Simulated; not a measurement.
**Stack of 2H-WSSe under 2H-HfCl2, upper layer turned by 180° in a perpendicular field**

Aim: how the stack of 2H-WSSe under 2H-HfCl2, upper layer turned by 180° screens a field along its normal, and what the field does to its bands. A positive field points along +c.

Calculated with an electronic-structure code; plane-wave DFT, PBE-D3(BJ), built-in PAW.

Report form: the programs' logs are mostly left out.

### 1. Set-up

The cell holds 6 atoms: 1 Se, 1 W, 1 S, 2 Cl and 1 Hf. Cell: a = 3.405 Å, b = 3.405 Å, c = 51.363 Å, α = 90.0°, β = 90.0°, γ = 120.0°. Regions: layer 1: 2H-WSSe, 3 atoms (1 Se, 1 W and 1 S); layer 2: 2H-HfCl2, 3 atoms (2 Cl and 1 Hf). Vacuum lies along c.

### 2. Relaxing the slab

The starting cell is a guess, so the in-plane lattice and the atoms are relaxed first, with the slab cut off from its images along the normal.

File input.yaml:

```yaml
crystal:
  lattice:
    - [3.40535, 0.0, 0.0]
    - [-1.702675, 2.9491196088, 0.0]
    - [0.0, 0.0, 51.3632662668]
  atoms:
    - { symbol: Se, position: [0.3333333333, 0.6666666667, 0.4010648367] }
    - { symbol: W, position: [0.0, 0.0, 0.4382649619] }
    - { symbol: S, position: [0.3333333333, 0.6666666667, 0.4712475387] }
    - { symbol: Cl, position: [0.0, 0.0, 0.5306284975] }
    - { symbol: Hf, position: [0.3333333333, 0.6666666667, 0.5647818304] }
    - { symbol: Cl, position: [0.0, 0.0, 0.5989351633] }
  periodic: [true, true, false]
kpoints:
  mp_grid: { grid: [12, 12, 1] }
hamiltonian:
  xc: pbe
  dispersion: d3bj
scf:
  occupations: { method: fermi_dirac, width: 0.05 }
  convergence: { dr2_threshold: 1.0e-09 }
relax:
  f_tol: 0.004
  max_steps: 90
  cell: {}
output:
  write_potential: true
  write_density: true
  volumetric_format: npy
```

Launch:

```bash
> dft run input.yaml --threads 2 --pin off --max-ram 4096MiB --backend cpu --events-out ev --progress --plain --runs-dir out
```

It took 9.1 min on 2 threads of Intel Xeon at 2.50GHz (Skylake/Cascade Lake), shared host; peak memory 0.97 GiB.

The steps of the relaxation:

```csv
step,energy less that of the first step (eV),largest force component (eV/Å),volume (Å³)
1,0.0000,3.0923,515.83
2,-0.9046,0.8258,505.69
3,-1.0602,0.5878,458.31
4,-1.1161,0.0723,475.42
5,-1.1173,0.0383,474.47
6,-1.1173,0.0672,474.09
7,-1.1177,0.0141,474.03
8,-1.1179,0.0019,473.80
9*,-1.1166,0.0019,473.80
```

Relaxation steps marked * repeat the geometry before them on a plane-wave basis chosen anew for their cell, so energy and pressure can jump there. Relaxation step 6 was tried and not accepted.

Forces are held to the 6 operations that the run works with; a distortion that breaks them can't arise in this run.

```csv
cell as run,before,after,change
a (Å),3.405,3.264,-4.2 %
b (Å),3.405,3.264,-4.2 %
```

The atoms that moved most (Å, along periodic axes as changes of fractional coordinates times the final cell, across vacuum about the mean position):

```csv
atom,dx,dy,dz,length
Se1,0.000,0.000,0.299,0.299
Hf5,0.000,0.000,-0.106,0.106
Cl6,0.000,0.000,-0.102,0.102
Cl4,0.000,0.000,-0.101,0.101
W2,0.000,0.000,0.090,0.090
S3,0.000,0.000,-0.081,0.081
```

Final coordinates:

```xyz
6
Lattice="3.2637 0.0000 0.0000 -1.6318 2.8264 0.0000 0.0000 0.0000 51.3633" Properties=species:S:1:pos:R:3
Se    0.0000    1.8843   20.8994
W     0.0000    0.0000   22.6011
S     0.0000    1.8843   24.1242
Cl    0.0000    0.0000   27.1535
Hf    0.0000    1.8843   28.9029
Cl    0.0000    0.0000   30.6617
```

This step gave:

* energy at zero smearing: -34644.7296 eV

The lattice constant a goes from 3.405 to 3.264 Å.

### 3. Single point, field 0, start network

A sawtooth potential applies the field, turning back in the middle of the vacuum. With the dipole correction the typed value is the field outside the slab. The induced dipole is small, so the SCF threshold is tight.

The cell differs from the one that the last finished run ended in (c 51.363 → 27.762 Å).

File input.yaml:

```yaml
crystal:
  lattice:
    - [3.2636521369, 0.0, 0.0]
    - [-1.6318260684, 2.8264056596, 0.0]
    - [0.0, 0.0, 27.7622910356]
  atoms:
    - { symbol: Se, position: [0.3333333333, 0.6666666667, 0.3241807381] }
    - { symbol: W, position: [0.0, 0.0, 0.3854767065] }
    - { symbol: S, position: [0.3333333333, 0.6666666667, 0.4403398417] }
    - { symbol: Cl, position: [0.0, 0.0, 0.5494530922] }
    - { symbol: Hf, position: [0.3333333333, 0.6666666667, 0.6124667736] }
    - { symbol: Cl, position: [0.0, 0.0, 0.6758192619] }
kpoints:
  mp_grid: { grid: [18, 18, 1] }
  band_path:
    path: [[0, 0, 0], [0.5, 0, 0], [0.33333333, 0.33333333, 0], [0, 0, 0]]
    npoints: 16
hamiltonian:
  xc: pbe
  dispersion: d3bj
scf:
  occupations: { method: fermi_dirac, width: 0.02585 }
  convergence: { dr2_threshold: 1.0e-10 }
efield:
  axis: 3
  dipole_correction: true
  ramp_position: 0.97
  ramp_width: 0.06
  amplitude: 0
output:
  dos: { projected: true, e_range: [-6, 5] }
  write_potential: true
  write_density: true
  volumetric_format: npy
  elf: true
```

Wall time 88 s (2 threads); peak memory 0.85 GiB; 2.8 min of CPU time.

This step gave:

- energy at zero smearing: -34644.7308 eV
- work function, upper face: 3.724 eV
- work function, lower face: 3.429 eV
- dipole along the normal: -0.01503 e·Å
- step between the vacuum levels: 0.2949 eV

Running mean over a fixed 2.7 Å (it still follows the layers) of the planar mean; the ramp of the sawtooth is left out. Electron's electrostatic potential energy less the Fermi level against z:

| z (Å) | electron's electrostatic potential energy less the Fermi level (eV) |
| --- | --- |
| 4 | 3.43 |
| 5 | 3.43 |
| 6 | 3.38 |
| 7 | 2.39 |
| 8 | -1.10 |
| 9 | -5.63 |
| 10 | -10.9 |
| 11 | -11.7 |
| 12 | -8.38 |
| 13 | -2.36 |
| 14 | -1.29 |
| 15 | -3.94 |
| 16 | -9.19 |
| 17 | -9.07 |
| 18 | -9.20 |
| 19 | -3.97 |
| 20 | -0.0273 |
| 21 | 3.44 |
| 22 | 3.71 |
| 23 | 3.72 |
| 24 | 3.72 |

The density of states has structure finer than the step of the table below, so its rows give means over 0.25 eV, whole bins alone (the curve runs from -6 to 1.99 eV). Peaks (eV: height): -5.890: 13.8, -5.530: 9.61, -5.010: 12.0, -4.870: 12.0, -3.740: 8.86, -0.950: 9.28, 1.470: 9.30.

Table of density of states by energy, zero at the Fermi level; means over each step:

```csv
energy (eV),density of states (states/eV a cell)
-5.75,6.59
-5.50,6.50
-5.25,4.89
-5.00,7.66
-4.75,6.83
-4.50,5.13
-4.25,2.71
-4.00,1.09
-3.75,4.03
-3.50,3.67
-3.25,2.80
-3.00,2.65
-2.75,0.557
-2.50,2.42
-2.25,2.68
-2.00,1.51
-1.75,0.924
-1.50,0.183
-1.25,1.97
-1.00,3.65
-0.75,0.919
-0.50,0.577
-0.25,0.403
0.00,0.274
0.25,1.72
0.50,3.43
0.75,3.54
1.00,5.39
1.25,4.98
1.50,4.52
1.75,3.44
```

Projected DOS per atom over height of the atomic layer and energy from the Fermi level. Layers: Se W S Cl Hf Cl from below.

Ten even steps from '_' (0.00 states/eV) to '@' (2.71 states/eV), each cell a mean:
```
..==..__--__
..**::__--__
::@@::__--__
::@@..______
::**..______
____________
________..__
________--__
________@@__
________::__
__::________
..++..______
__==..______
--....______
==::::______
**--==______
......______
..--::::__--
::--==**..**
::----++..++
......%%..##
----==++..**
```
Columns: height of the atomic layer (Å) from 9 to 18.8 (not evenly spaced); rows upwards: energy from the Fermi level (eV) from -5.96 to 1.96.

The electronic bands at the labelled points (eV, zero at the Fermi level):

| point | band 35 | band 36 | band 37 | band 38 | band 39 | band 40 | band 41 | band 42 |
| --- | --- | --- | --- | --- | --- | --- | --- | --- |
| Γ | -2.99 | -2.99 | -1.67 | -0.91 | 1.21 | 1.21 | 1.39 | 1.39 |
| halfway | -3.33 | -3.31 | -2.43 | -1.11 | 0.44 | 0.82 | 1.18 | 1.56 |
| M | -3.74 | -2.74 | -2.56 | -1.41 | 0.91 | 1.27 | 2.13 | 2.54 |
| halfway | -4.37 | -3.75 | -2.04 | -0.77 | 0.61 | 1.54 | 1.92 | 2.64 |
| K | -4.83 | -3.94 | -1.67 | -0.03 | 0.03 | 1.42 | 2.07 | 2.36 |
| halfway | -3.77 | -3.06 | -2.37 | -0.94 | 0.18 | 0.90 | 0.95 | 1.41 |
| Γ | -2.99 | -2.99 | -1.67 | -0.91 | 1.21 | 1.21 | 1.39 | 1.39 |

ELF in the ca plane at fractional y = 0.667, with atoms of Se and S and Hf within 0.2 Å of it. It is the smooth field of the valence electrons, not physical close to the nuclei.

Ten even steps from '0' (0.00) to '9' (0.93), each cell a mean:
```
00000000000000000123332232123321004788742222
00000000000000000112321232122210004788752222
00000000000000024566764222367764102577621231
00000000000001368887776423688898500133214775
00000000000002579984356423762499810001137888
00000000000002589984256423761399810001148888
00000000000001468987677423687799600123215786
00000000000000135777775222468876201466521331
```
Columns run along c (16.0 Å, from fractional 0.07 to 0.64 of the cell), rows up along a (3.3 Å). Atoms in or near the plane, at fractional coordinates: Se at (0.32, 0.33), S at (0.44, 0.33), Hf at (0.61, 0.33).

Valence density in the ca plane at fractional y = 0.667, with atoms of Se and S and Hf within 0.2 Å of it. It is the smooth field of the valence electrons, not physical close to the nuclei.

Values in e/Å³, 5 rows by 16 columns, each cell a mean:
```
 0  0  1  0  0  0  0  1  0  0  0  0  0  0  0  0
 0  0  0  0  0  0  0  0  0  1  0  0  0  0  0  0
 3  6  0  1  1  0  0  0  5  9  0  0  0  0  0  0
 6 11  0  1  1  0  0  0  8 14  0  0  0  0  0  0
 1  1  0  1  1  0  0  0  1  2  0  0  0  0  0  0
```
Columns run along c (16.0 Å, from fractional 0.29 to 0.87 of the cell), rows up along a (3.3 Å). Atoms in or near the plane, at fractional coordinates: Se at (0.32, 0.33), S at (0.44, 0.33), Hf at (0.61, 0.33).

Electrostatic potential energy in the ca plane at fractional y = 0.667, with atoms of Se and S and Hf within 0.2 Å of it. With pseudopotentials it is smooth inside the atoms' cores, unlike the true potential.

Ten even steps from '0' (-35 eV) to '9' (8 eV), each cell a mean:
```
99999999998875467899999998778888888878999999
99999999999875457899999998778888888878999999
99999998777877678878999999888766678888999999
99999996444578886323799999987520147899999999
99999985566478884010389999987200015899999999
99999984576468883010389999987200005899999999
99999986444578886212699999987410037899999999
99999998766777677777899999888765578889999999
```
Columns run along c (16.0 Å, from fractional 0.21 to 0.78 of the cell; values clipped at the 3rd and 97th percentile), rows up along a (3.3 Å). Atoms in or near the plane, at fractional coordinates: Se at (0.32, 0.33), S at (0.44, 0.33), Hf at (0.61, 0.33).

The work function of the upper face is 3.72 eV.

### 4. Atoms held, field 0.1 V/Å

Edit input.yaml of step 3 so:

```diff
@@ -26,7 +26,6 @@
   dipole_correction: true
-  ramp_position: 0.97
-  ramp_width: 0.06
-  amplitude: 0
+  ramp_position: 0.9539
+  ramp_width: 0.0857
+  amplitude: 0.1
 output:
-  dos: { projected: true, e_range: [-6, 5] }
   write_potential: true
@@ -34,2 +33 @@
   volumetric_format: npy
-  elf: true
```

Elapsed: 87 s, on 2 threads; peak memory 0.84 GiB; 2.8 min of CPU time.

The dipole is 0.0415 e·Å, 0.0565 e·Å from its value without field.

### 5. Atoms held, field -0.1 V/Å

Edit input.yaml of step 4 so:

```diff
@@ -28,3 +28,3 @@
   ramp_width: 0.0857
-  amplitude: 0.1
+  amplitude: -0.1
 output:
```

It took 86 s on 2 threads; peak memory 0.84 GiB.

The dipole is -0.0717 e·Å, -0.0567 e·Å from its value without field.

### 6. Response, atoms held

This step: plane-wave DFT, PBE-D3(BJ), built-in PAW; response to a field along the normal, atoms held.

The dipoles give the slope, and the difference of two potentials shows where the field is screened.

Numbers from this step:

* equivalent conductor thickness p/(ε₀AE): 11.11 Å
* distance between the outer atoms: 9.762 Å

Table of dipole of the cell by applied field:

| applied field (V/Å) | dipole of the cell (e·Å) |
| --- | --- |
| -0.1000 | -0.0717 |
| 0.0000 | -0.0150 |
| 0.1000 | 0.0415 |

Local field over the applied field, running mean. From the potentials at -0.1 and 0.1 V/Å; running mean over 2.8 Å. Local field over applied field against z:

z (Å), local field over applied field and a bar:
```
        5      0.994 ##############################
        6      0.953 #############################
        7      0.766 #######################
        8      0.454 #############
        9      0.168 ####
       10      0.047 #
       11      0.028 
       12      0.049 #
       13      0.119 ###
       14      0.139 ###
       15      0.098 ##
       16      0.052 #
       17      0.081 ##
       18      0.131 ###
       19      0.325 #########
       20      0.617 ##################
       21      0.889 ###########################
       22      0.984 ##############################
       23      0.998 ##############################
```

Electrons, planar mean, per unit field. Table of induced electron density by z:

```
z (Å)  induced electron density (e/Å³ per V/Å)
  4.5                                   7.1e-6
  5.0                                   2.2e-5
  5.5                                   6.5e-5
  6.0                                   1.9e-4
  6.5                                   5.0e-4
  7.0                                  0.00126
  7.5                                  0.00266
  8.0                                  0.00349
  8.5                                  0.00153
  9.0                                   8.5e-4
  9.5                                   4.1e-4
 10.0                                  -7.3e-4
 10.5                                   4.2e-4
 11.0                                   2.4e-4
 11.5                                   5.0e-5
 12.0                                  -3.5e-4
 12.5                                  -4.4e-4
 13.0                                 -0.00113
 13.5                                  -6.3e-4
 14.0                                   4.3e-4
 14.5                                  0.00110
 15.0                                   6.6e-4
 15.5                                   1.8e-4
 16.0                                  -1.9e-4
 16.5                                   1.4e-4
 17.0                                 -0.00114
 17.5                                  -6.3e-4
 18.0                                  0.00109
 18.5                                  -2.0e-4
 19.0                                 -0.00168
 19.5                                 -0.00355
 20.0                                 -0.00279
 20.5                                 -0.00122
 21.0                                  -4.6e-4
 21.5                                  -1.6e-4
 22.0                                  -5.8e-5
 22.5                                  -2.1e-5
 23.0                                  -7.6e-6
 23.5                                  -2.8e-6
```

By hand: between -0.1 and 0.1 V/Å the dipole changes by 0.1132 e·Å, a slope of 0.5662 e·Å²/V. A perfect conductor of thickness t has p = ε₀AEt, so t = 180.95 × 0.5662 / 9.224 = 11.11 Å (e/ε₀ = 180.95 V·Å, A in Å²).

The induced dipole is that of a conductor 11.11 Å thick.

### 7. Summary of results

```yaml
gap_without_field: none
work_function_upper_face: 3.72 eV
step_between_the_vacuum_levels: 0.295 eV
equivalent_conductor_thickness_atoms_held: 11.1 Å
```

What this shows: The induced dipole equals that of a perfect conductor 11.11 Å thick, while the outer atoms lie 9.76 Å apart. The two faces differ: the vacuum level above lies 0.29 eV higher than the one below. There is no gap over 0.03 eV, with or without the field. The main runs have no spin polarisation; a magnetic state could lie lower and would change these results. Spin-orbit coupling is left out, which matters for the bands of elements this heavy.

[Logs are printed without paths, hosts, clocks, repeated set-up lines and the standing remarks that a program may print on its own settings, such as how far it seeks lower states.]

[Hosts, paths, dates, database ids (printed as entryN), source tags and the programs' standing remarks are cut or masked in the printed files.]

[Maps of the electrostatic potential energy from the program leave out the sawtooth potential of an applied field or a dipole correction, so their vacuum need not be flat; planar profiles and work functions include it.]

[The density of states shown here was stored with 400 of the rows of the run's finer table, so its peaks can read low, often by over a quarter, or be missed, and its means over a window can be off by a tenth or more.]
